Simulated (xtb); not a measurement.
disilene (H4Si2), SMILES [SiH2]=[SiH2]. All values are semi-empirical tight-binding results from xtb (GFN2-xTB unless named), good for trends rather than for accurate numbers. Geometry: GFN2-xTB.

Optimised geometry:

```xyz
6

Si    -1.0947     0.0982    -0.0007
Si     1.0947    -0.0982    -0.0007
H     -1.8455    -0.4271    -1.1489
H     -1.8548    -0.3862     1.1593
H      1.8548     0.3862     1.1593
H      1.8455     0.4271    -1.1489
```
Charge 0, spin multiplicity 1.

Computed properties:
point group as xtb finds it: C2h
orbital gap: 1.47 eV
dipole moment: 0.01 D
zero-point energy: 18.4 kcal/mol
G − E(el) at 298.15 K (modified RRHO): 2.4 kcal/mol
static polarisability (D4 model): 75.7 bohr³
solvation energy, GFN2-xTB/ALPB(water): 1.9 kcal/mol
solvation energy, GFN2-xTB/ALPB(thf): -0.8 kcal/mol

Computed atomic charges and the Wiberg bond orders between heavy atoms:
charges (e) Si1 0.25, Si2 0.25, H3 -0.12, H4 -0.12, H5 -0.12, H6 -0.12. Bond orders Si1–Si2 1.67.
